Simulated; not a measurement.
Reaction (SMILES): COB(N)N → [CH2]OB(N)N + H atom (the C-H bond at the site shown breaks; other sites are not compared here)
Geometries: B3LYP-D3(BJ)/def2-TZVP minima from the program, one conformer each, not searched for the lowest. Frequencies are from the program.

Property: bond dissociation energy (0 K, with B3LYP-D3(BJ) harmonic zero-point energies), in eV. Correlated levels leave the core frozen unless marked. UHF or UKS for open shells. No spin-orbit coupling. No relativistic terms. CBS(X,Y): correlation extrapolated as X^-3; Hartree-Fock from the larger set.

| level | program | bond dissociation energy (eV) | minus last row |
|---|---|---|---|
| HF/cc-pVDZ | unnamed code | 3.07 | -1.07 |
| SVWN5/def2-TZVPD | unnamed code | 4.34 | 0.20 |
| BLYP/def2-TZVPD | unnamed code | 3.89 | -0.25 |
| r2SCAN-D3(BJ)/def2-TZVPD | unnamed code + dftd3 | 3.88 | -0.26 |
| PBE0/def2-TZVP | unnamed code | 3.91 | -0.23 |
| PBE-QIDH/def2-TZVPD | unnamed code | 3.98 | -0.16 |
| RPA@PBE/cc-pVQZ | unnamed code | 4.05 | -0.09 |
| SCS-MP2/6-31G | unnamed code | 3.71 | -0.43 |
| CCSD/CBS(cc-pVTZ,cc-pVQZ) | unnamed code | 4.11 | -0.03 |
| CCSD(T)/CBS(cc-pVTZ,cc-pVQZ) | unnamed code | 4.14 | 0.00 |
